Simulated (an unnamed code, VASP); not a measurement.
# Hf2W (Hf2W in the C11b ordering): VASP beside the unnamed code, part 2 of 2

Wanted: the spread between two codes on one cell, functional and k mesh. The cell is generated by rule, not measured, and may not be a known phase. The cell is taken from a series of runs on this material, whose earlier steps may have relaxed, scaled, displaced or heated it; both programs get it as it stands.

VASP 6.6.1 and the unnamed code.

So far: Set-up; VASP: relaxation of cell and atoms, PBEsol, pair 1; the unnamed code: relaxation of cell and atoms, PBEsol, pair 1; Side by side.

The structure was built from a prototype and need not be the compound's stable phase.

**5. The unnamed code: relaxation of cell and atoms, PBEsol, pair 2**

Level of this step: the unnamed code beside VASP: Kohn-Sham DFT, plane waves, PBEsol (unnamed code).

The relaxed volume is the usual yardstick between codes: in a stiff, nearly cubic crystal its relative difference is about their pressure difference at one cell divided by the bulk modulus.

The cell is taken from a series of runs on this material, whose earlier steps may have relaxed, scaled, displaced or heated it; both programs get it as it stands.

Contents of input.yaml:

```yaml
crystal:
  lattice:
    - [3.360095516, 0.0, 0.0]
    - [0.0, 3.360095516, 0.0]
    - [1.680047758, 1.680047758, 5.1319852731]
  atoms:
    - { symbol: W, position: [0.0, 0.0, 0.0] }
    - { symbol: Hf, position: [0.6498708467, 0.6498708467, 0.7002583067] }
    - { symbol: Hf, position: [0.3501291533, 0.3501291533, 0.2997416933] }
kpoints:
  mp_grid: { grid: [10, 10, 10] }
hamiltonian:
  xc: pbesol
scf:
  occupations: { method: gaussian, width: 0.1 }
output:
  forces: true
  stress: true
  eigenvalues: true
  write_density: true
  write_potential: true
  elf: true
  volumetric_format: npy
relax:
  adjacent_minimum: "off"
  f_tol: 0.005
  max_steps: 80
  cell: { stress_tol: 0.05 }
```

On the command line:

```console
dft run input.yaml --threads 4 --pin off --max-ram 8192MiB --backend cpu --events-out ev --progress --plain --runs-dir out
```

Numbers of over 12 decimals in the logs are rounded to 6 here.

What it wrote:

```text
[...]
Crystal: 3 atoms, lattice volume = 57.941 Å³
Basis set: ecut = 420 eV, 1157 PW (Γ), exchange–correlation on 48×48×80 points (8 copies of the dense FFT grid, shifted against one another)
Bands: 40, of which v1, the nominal top of the filled ones, is band 33 counted from 1 (32 counted from 0)
Symmetry: 16 space group operations
[...]
k-points: 102 of 1000
[...]
--- Relaxed structure (5 steps of the walk, 4 accepted, 1 SCFs on fresh bases) ---
[...]
cell:  # Å, volume = 57.8283 Å³
    - [3.351620, 0, 0.0]
    - [0, 3.351620, 0.0]
    - [1.675810, 1.675810, 5.147905]
  atoms:
    - { symbol: W, position: [0, 0, 0.0] }
    - { symbol: Hf, position: [0.650295, 0.650295, 0.699410] }
    - { symbol: Hf, position: [0.349705, 0.349705, 0.300590] }
[key lines of the parts left out:]
SCF converged after 9 iterations
Free energy (F): -41452.256046 eV
Fermi energy:    20.947443 eV
P = ⅓ Tr σ = 0.0002 GPa (0.002 kbar)
```

Run time: 17 s. Hardware: 4 threads of Intel Xeon Platinum 8375C at 2.90GHz (Ice Lake), shared host; peak memory 0.61 GiB.

**6. VASP: relaxation of cell and atoms, PBEsol, pair 2**

The same cell, functional, mesh and smearing now go to VASP, with its own data sets.

Contents of INCAR:

```
SYSTEM = Hf2W
PREC = Accurate
ENCUT = 600
EDIFF = 1E-07
NELM = 120
ISMEAR = 0
SIGMA = 0.1
LREAL = .FALSE.
ALGO = Normal
GGA = PS
NBANDS = 19
LASPH = .TRUE.
LORBIT = 11
LWAVE = .FALSE.
LCHARG = .FALSE.
ISIF = 3
IBRION = 2
NSW = 80
EDIFFG = -0.005
GGA_COMPAT = .FALSE.
NELMIN = 4
KPAR = 2
```

Contents of POSCAR:

```
Hf2W
1.0
    3.3600960000      0.0000000000      0.0000000000
    0.0000000000      3.3600960000      0.0000000000
    1.6800480000      1.6800480000      5.1319850000
W Hf
1 2
Direct
    0.0000000000      0.0000000000      0.0000000000
    0.6498708589      0.6498708589      0.7002582821
    0.3501291411      0.3501291411      0.2997417179
```

Contents of KPOINTS:

```
Automatic mesh
0
Gamma
10 10 10
0 0 0
```

Potentials, in the order of the species: W and Hf_pv (PBE family, release 64).

On the command line:

```console
mpirun -np 2 vasp_std
```

What it wrote:

```text
[banner, memory and clock lines left out]
running    2 mpi-ranks, on    1 nodes
[...]
[... a notice as in an earlier step ...]

 LDA part: xc-table for (Slater+PW92), standard interpolation
 POSCAR, INCAR and KPOINTS ok, starting setup
[...]
entering main loop
       N       E                     dE             d eps       ncg     rms          rms(c)
DAV:   1     0.895761962923E+02    0.89576E+02   -0.15223E+04  4084   0.143E+03
DAV:   2    -0.293192578425E+02   -0.11890E+03   -0.11517E+03  4488   0.331E+02
DAV:   3    -0.356856453881E+02   -0.63664E+01   -0.60871E+01  5391   0.470E+01
DAV:   4    -0.358253073331E+02   -0.13966E+00   -0.13834E+00  5052   0.648E+00
[...]
DAV:  12    -0.345333966462E+02   -0.49226E-05   -0.64842E-05  4679   0.498E-02    0.795E-02
DAV:  13    -0.345333945985E+02    0.20478E-05   -0.17468E-05  5452   0.196E-02    0.767E-03
DAV:  14    -0.345333945178E+02    0.80666E-07   -0.71309E-07  4628   0.575E-03
   1 F= -.34533395E+02 E0= -.34523142E+02  d E =-.345334E+02
[... from here on, the cycles between the ionic steps are left out ...]
   2 F= -.34531903E+02 E0= -.34521430E+02  d E =0.149166E-02
   3 F= -.34534518E+02 E0= -.34524189E+02  d E =-.112316E-02
   4 F= -.34534831E+02 E0= -.34524496E+02  d E =-.313311E-03
   5 F= -.34534847E+02 E0= -.34524505E+02  d E =-.328903E-03
   6 F= -.34534849E+02 E0= -.34524510E+02  d E =-.331559E-03
   7 F= -.34534861E+02 E0= -.34524519E+02  d E =-.119783E-04
   8 F= -.34534869E+02 E0= -.34524521E+02  d E =-.194774E-04
[...]
reached required accuracy - stopping structural energy minimisation
```

Hardware: 2 MPI ranks of Intel Xeon Platinum 8259CL at 2.50GHz (Skylake/Cascade Lake), shared host.

OUTCAR, selected parts (step 6):

```text
  Total       -0.0001690     -0.0001690      0.0002562      0.0000000     -0.0000000      0.0000000
  in kB       -0.0046983     -0.0046983      0.0071240      0.0000000     -0.0000000      0.0000000
  external PRESSURE =      -0.0007575 kB  Pullay stress =       0.0000000 kB

 POSITION                                       TOTAL-FORCE (eV/Angst)
 -----------------------------------------------------------------------------------
      0.00000      0.00000      0.00000         0.000000     -0.000000      0.000000
      3.34643      3.34643      3.60153        -0.000000      0.000000     -0.000162
      1.67322      1.67322      1.54354        -0.000000      0.000000      0.000162
 -----------------------------------------------------------------------------------
    total drift:                               -0.000000     -0.000000     -0.000000

  FREE ENERGIE OF THE ION-ELECTRON SYSTEM (eV)
  ---------------------------------------------------
  free  energy   TOTEN  =       -34.5348687189 eV

  energy  without entropy=      -34.5141741618  energy(sigma->0) =      -34.52452144

[... 1 part as in an earlier step ...]

[... 3 further parts left out ...]
[key lines of the parts left out:]
E-fermi :   5.3198
```

**7. Comparison**

What differs besides the data sets and the points named for the pairs above, as far as they apply: the data sets hold 66 valence electrons in the unnamed code (on its default PAW (the set named soft_2) files) and 26 in VASP. Total energies have different zeros and are not compared.

Compared:

| quantity | unnamed code | VASP | difference |
| --- | --- | --- | --- |
| volume (Å³) | 57.83 | 57.62 | +0.37 % |
| edge a after relaxation, in the typed setting (Å) | 3.352 | 3.346 | +0.16 % |
| edge c after relaxation, in the typed setting (Å) | 5.667 | 5.663 | +0.07 % |

**8. What came out**

```json
{"difference in volume (relaxation of cell and atoms, PBEsol, pair 1)": "0.35 %", "difference in volume (relaxation of cell and atoms, PBEsol, pair 2)": "0.37 %"}
```

The difference in volume is 0.37 % (relaxation of cell and atoms, PBEsol, pair 2), within the 1.2 % picked in this series as the mark of a large difference, as far as the stopping tolerances let one tell. The data sets hold unlike numbers of valence electrons (66 in the unnamed code and 26 in VASP), so part of the differences may come from the potentials. 1 further pair of this series is not shown here. Such differences can come from data sets, numerical settings and the points named under the comparisons, not from the functional's error against experiment.

[Lines on the potential files, build, host, timing and source positions are cut from VASP's logs without a mark.]

[Logs are printed without paths, hosts, clocks, repeated set-up lines and the standing remarks that a program may print on its own settings, such as how far it seeks lower states.]

[Hosts, paths, dates, database ids (printed as entryN), source tags and the programs' standing remarks are cut or masked in the printed files.]

[VASP runs that did not converge can be left out without a line of their own.]
